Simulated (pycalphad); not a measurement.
All values are pycalphad results on the COST 507 light-alloy database (1999) (1 atm), not direct measurements. The data set is of 1999 and partly superseded. Amounts are mole fractions of atoms.

Problem. Give the equilibrium state of Al-8.029Zn-15.02Sn (wt.%) at 600 K.

Solution. 
```
T = 600.00 K, P = 101325 Pa, N = 1 mol of atoms
G = -21329 J/mol, H = 8894 J/mol, S = 50.37 J/(mol K)  (SER reference)
chemical potentials (J/mol): Al -20155, Zn -33285, Sn -36194
phase             fraction      x(Al)      x(Zn)      x(Sn)
FCC_A1              0.9510     0.9641     0.0357   0.000193
LIQUID              0.0490     0.0567     0.1144     0.8289
```

Problem. Give the equilibrium state of Al-8.029Zn-15.02Sn (wt.%) at 400 K.

Solution. fcc, fraction 0.944, with 6.0 Zn, <0.01 Sn wt.%; bct (Sn), fraction 0.041, with 0.21 Zn, 99.74 Sn wt.%; hcp (Zn), fraction 0.015, with 99.90 Zn, 0.02 Sn wt.%.

FCC_A1 is fcc.
